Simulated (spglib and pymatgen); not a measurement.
## ErNi₂B₂C: one structure

The cell below is in an arbitrary setting: basis, origin, orientation and order of atoms are not standard.

```yaml
crystal:
  lattice:
    - [4.69747, 2.84724, -1.79244]
    - [6.41358, 8.21423, -0.51329]
    - [-1.93576, -4.97780, 2.20459]
  atoms:
    - { symbol: B, position: [0.99737, 0.50629, 0.48038] }
    - { symbol: B, position: [0.99737, 0.22077, 0.48038] }
    - { symbol: C, position: [0.99737, 0.36353, 0.48038] }
    - { symbol: Er, position: [0.99737, 0.86353, 0.48038] }
    - { symbol: Ni, position: [0.49737, 0.61353, 0.98038] }
    - { symbol: Ni, position: [0.49737, 0.11353, 0.98038] }
```

Task: Determine the space group and list the independent atoms.

Result: Tetragonal, point group 4/mmm, Pearson symbol tI12; the primitive cell holds 6 atoms. Sites, in one of the equivalent choices of origin:

Space group I4/mmm (No. 139); a = b = 3.512 Å, c = 10.434 Å, α = β = γ = 90.00°

```tsv
atom	site	symmetry	x	y	z
Er	2a	4/mmm	0.0000	0.0000	0.0000
Ni	4d	-4m2	0.0000	0.5000	0.2500
B	4e	4mm	0.0000	0.0000	0.3572
C	2b	4/mmm	0.0000	0.0000	0.5000
```

The structure is the DFT-relaxed one (GGA, GGA+U or r2SCAN) of Materials Project entry mp-6098. (spglib and pymatgen; tolerance 0.01 Å.)
